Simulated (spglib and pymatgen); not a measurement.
A powder of FeBO3 is trigonal.

Simulated powder pattern, Cu Kα, λ = 1.54184 Å (kinematic, ideal powder, no thermal factors, no anomalous dispersion; the 18 strongest lines at most, above 1 %, up to 2θ = 90°):

```tsv
2θ (°)	I/Imax (%)
25.33	68
33.30	100
38.77	23
43.23	25
46.88	25
52.01	15
54.86	42
55.68	20
62.41	17
66.73	15
68.92	4.0
69.92	5.8
70.19	17
71.31	3.5
79.41	4.3
81.99	3.9
82.93	8.1
88.72	3.0
```

Q: Index the lines and give the lattice centring and cell parameters.

A: Centring R, a = b = 4.645 Å, c = 14.481 Å, α = β = 90.00°, γ = 120.00°. Lines: 25.33° (0 1 -1 2), 33.30° (1 0 -1 4), 38.77° (1 1 -2 0), 43.23° (1 1 -2 3), 46.88° (2 0 -2 2), 52.01° (0 2 -2 4), 54.86° (1 1 -2 6), 55.68° (0 1 -1 8), 62.41° (1 2 -3 2), 66.73° (2 1 -3 4), 68.92° (1 0 -1 10), 69.92° (2 0 -2 8), 70.19° (3 0 -3 0), 71.31° (1 1 -2 9), 79.41° (0 0 0 12), 81.99° (0 2 -2 10), 82.93° (1 2 -3 8), 88.72° (3 1 -4 2). The structure behind the pattern has space group R-3c, hexagonal axes (No. 167); the lines alone need not fix it.

Coordinates from mp-19097 of the Materials Project (computed, not measured). Analysis: spglib and pymatgen, 0.01 Å.
